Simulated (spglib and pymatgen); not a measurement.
Total pair distribution g(r) of the ideal crystal, all pairs weighted alike, broadened by a Gaussian of σ = 0.08 Å:

(r (Å), g(r)): (2.1, 0.00); (2.2, 0.09); (2.3, 1.08); (2.4, 3.22); (2.5, 2.42); (2.6, 0.55); (2.7, 1.32); (2.8, 4.53); (2.9, 4.49); (3.0, 1.53); (3.1, 0.29); (3.2, 0.03); (3.3, 0.00); (3.4, 0.00); (3.5, 0.00); (3.6, 0.00); (3.7, 0.00); (3.8, 0.02); (3.9, 0.10); (4.0, 0.21); (4.1, 1.18); (4.2, 2.43); (4.3, 1.40); (4.4, 1.97); (4.5, 2.42); (4.6, 0.73); (4.7, 0.45); (4.8, 2.02); (4.9, 2.18); (5.0, 0.52); (5.1, 0.14); (5.2, 0.41); (5.3, 0.69); (5.4, 1.43); (5.5, 1.37); (5.6, 1.59); (5.7, 1.32); (5.8, 0.42); (5.9, 0.06); (6.0, 0.14)

### Question
To which candidate does the pair distribution belong?
A) Fe3Ge, Pm-3m (No. 221), a = b = c = 3.6605 Å, α = β = γ = 90.00°
B) TaFe2, P6₃/mmc (No. 194), a = b = 4.8648 Å, c = 7.9055 Å, α = β = 90.00°, γ = 120.00°
C) Ta7Fe6, R-3m, hexagonal axes (No. 166), a = b = 4.9387 Å, c = 27.0535 Å, α = β = 90.00°, γ = 120.00°
D) TaS2, P-3m1 (No. 164), a = b = 3.3829 Å, c = 6.1680 Å, α = β = 90.00°, γ = 120.00°

### Answer
B, TaFe2, P6₃/mmc (No. 194), a = b = 4.8648 Å, c = 7.9055 Å, α = β = 90.00°, γ = 120.00°

Other candidates: TaS2, DFT-relaxed, Materials Project mp-1690; Ta7Fe6, DFT-relaxed, Materials Project mp-1103826; Fe3Ge, DFT-relaxed, Materials Project mp-20344.

Structure: Materials Project mp-568077, relaxed with DFT. (spglib and pymatgen; tolerance 0.01 Å.)
